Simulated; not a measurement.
Pulling on the Al1–F2 bond in AlF (multiplicity 1 held). Energies count from the point at 1.672 Å.


Restricted levels (R-, RO-) in cc, def2 and unpolarised 6-31G sets keep to the state of the molecule at rest. Active spaces are followed from rest. Full CI gives the lowest state of the spin. Left out are points that failed, MP2 points that dive below the minimum, coupled-cluster points behind a jump of the amplitudes or a sharp parting from full CI or MRCI, small-basis points behind a change of solution, and semi-empirical points at long bonds. Levels need not reach the same state.

Cores are frozen in the correlated methods.

Programs: an electronic-structure code (Gaussian orbitals). Each number belongs to the level named beside it.

Energies in kJ/mol.

| R (Å) | R-MP2/6-31G | R-CCSD/6-31G | CASSCF(10,8)/6-31G | FIC-MRCISD on CASSCF(10,8)/6-31G | FCI/6-31G |
|---|---|---|---|---|---|
| 1.337 | 366 | 364 | 361 | 363 | 366 |
| 1.504 | 83 | 82 | 81 | 82 | 83 |
| 1.672 | 0 | 0 | 0 | 0 | 0 |
| 1.839 | 7 | 7 | 8 | 6 | 6 |
| 2.006 | 52 | 51 | 55 | 50 | 49 |
| 2.257 | 143 | 141 | 149 | 138 | 137 |
| 2.507 | 233 | 229 | 242 | 226 | 223 |
| 2.925 | 358 | 349 | 368 | 345 | 340 |
| 3.343 | 449 | 434 | 460 | 429 | 422 |
| 3.845 | 532 | 506 | 529 | 489 | 489 |
| 4.513 | 615 | 566 | 558 | 528 | 532 |
| 5.349 | 680 | 593 | 565 | 537 | 544 |
| 6.686 | left out | left out | 566 | 539 | 546 |

Doubts at one or more of the structures used: a restricted determinant that unrestricted orbitals would lower (R-MP2/6-31G, R-CCSD/6-31G); T1 above 0.05 (R-CCSD/6-31G); other coupled-cluster roots lie near (R-CCSD/6-31G).

The program is an electronic-structure code.
